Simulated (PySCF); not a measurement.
Gas-phase reaction: TiF4 + 4 NH3 = Ti(NH2)4 + 4 H + 2 F2

Energies from PySCF, thermal terms from the rigid-rotor harmonic-oscillator model, ideal gas at 1 bar. † marks an energy on the PBE0/def2-TZVP geometry and frequencies; other levels use their own. MP2 freezes the core. 6-31G* has spherical d functions here. Open shells (unrestricted): H (multiplicity 2); the rest are closed-shell singlets. B3LYP is the form with VWN-RPA correlation. Ti(NH2)4: computed as isolated molecules; such fragments, hydroxides, amides, oligomers or adducts are transient or little studied in the gas. MP2 isn't extrapolated to the basis-set limit; its ΔH°(298 K) is 2313.7 kJ in def2-SVP and 2341.2 kJ in def2-TZVPP. The harmonic model lacks anharmonicity and excited electronic states, which grow with temperature; levels with a mode under 35 cm⁻¹ are left out.

```
level               ΔE electronic, kJ  ΔH°(298 K), kJ  ΔS°(298 K), J/K  ΔG°(800 K), kJ
------------------  -----------------  --------------  ---------------  --------------
B3LYP/6-31G*                     2408            2305              176            2139
M06-2X/def2-TZVP†                2409            2308              175            2144
MP2/def2-SVP†                    2414            2314              175            2149
MP2/def2-TZVPP†                  2442            2341              175            2177
r2SCAN/def2-TZVP†                2426            2325              175            2161
ωB97M-V/def2-TZVP†               2427            2326              175            2162
ωB97X-V/def2-TZVP†               2426            2326              175            2161
```
ΔH° is lowest at B3LYP/6-31G* and highest at MP2/def2-TZVPP†. No reference value is set beside these.
